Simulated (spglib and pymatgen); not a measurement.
A powder of VSO$_{5}$ is tetragonal.

Simulated powder pattern, Ag Kα, λ = 0.560885 Å (kinematic, ideal powder, no thermal factors, no anomalous dispersion; the 18 strongest lines at most, above 1 %, up to 2θ = 30°):

```csv
2θ (°),I/Imax (%)
8.11,52
9.60,31
10.29,100
13.11,39
14.57,11
16.30,15
16.69,14
17.06,17
17.48,20
19.96,9.5
20.66,15
22.22,8.5
22.50,9.6
23.10,12
23.13,12
24.54,10
24.80,8.2
27.13,8.0
```

Assign Miller indices and find the cell.

Centring P, a = 6.2565 Å, b = 6.2565 Å, c = 3.9670 Å, α = 90.00°, β = 90.00°, γ = 90.00°. Lines: 8.11° (001), 9.60° (101), 10.29° (200), 13.11° (201), 14.57° (220), 16.30° (130)+(310), 16.69° (221), 17.06° (102), 17.48° (301), 19.96° (122)+(212), 20.66° (400), 22.22° (401), 22.50° (302), 23.10° (132)+(312), 23.13° (420)+(240), 24.54° (421)+(241), 24.80° (322)+(232), 27.13° (213)+(123). The structure behind the pattern has space group P4/n, origin choice 1 (No. 85); the lines alone need not fix it.

Coordinates from mp-19277 of the Materials Project (computed, not measured). (spglib and pymatgen; tolerance 0.01 Å.)
